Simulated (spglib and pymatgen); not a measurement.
An unreduced description of a crystal follows.

```
CELL_PARAMETERS angstrom
     -0.76542   -14.50779    -7.77718
      1.31582   -17.43046    -2.52997
     -1.41093    -4.10186     5.97553
ATOMIC_POSITIONS crystal
  F  0.09368 0.51836 0.67929
  F  0.60743 0.31934 0.36456
  F  0.90108 0.21096 0.67929
  F  0.49727 0.24564 0.04842
  F  0.13087 0.20409 0.95637
  F  0.63087 0.13063 0.52983
  F  0.40108 0.58334 0.80691
  F  0.36389 0.89761 0.52983
  F  0.10743 0.06226 0.12164
  F  0.99749 0.85606 0.43778
  F  0.38733 0.03944 0.36456
  F  0.59368 0.89074 0.80691
  F  0.88733 0.78236 0.12164
  F  0.49749 0.74542 0.04842
  F  0.86389 0.97107 0.95637
  F  0.99727 0.35628 0.43778
  Nd 0.24595 0.60927 0.93611
  Nd 0.74881 0.60641 0.93611
  Nd 0.74595 0.49529 0.55009
  Nd 0.24881 0.49243 0.55009
  Rb 0.22303 0.77636 0.29194
  Rb 0.72303 0.37404 0.19426
  Rb 0.27173 0.32534 0.19426
  Rb 0.77173 0.72766 0.29194
```

**Question.** Reduce this cell to its standard setting and name the space group.

**Answer.** Orthorhombic, point group mmm, Pearson symbol oP24; the primitive cell holds 24 atoms. Sites, in one of the equivalent choices of origin:

Space group Pnma (No. 62); a = 6.3566 Å, b = 3.7572 Å, c = 16.0446 Å, α = β = γ = 90.00°

```
atom  site  symmetry       x       y       z
----  ----  --------  ------  ------  ------
Rb      4c       .m.  0.2257  0.2500  0.2012
Nd      4c       .m.  0.2486  0.7500  0.4430
F       4c       .m.  0.1101  0.2500  0.3715
F       4c       .m.  0.1335  0.2500  0.5367
F       4c       .m.  0.0001  0.2500  0.0553
F       4c       .m.  0.0963  0.2500  0.8138
```

Coordinates from mp-1209225 of the Materials Project (computed, not measured). By spglib and pymatgen, symprec 0.01 Å.
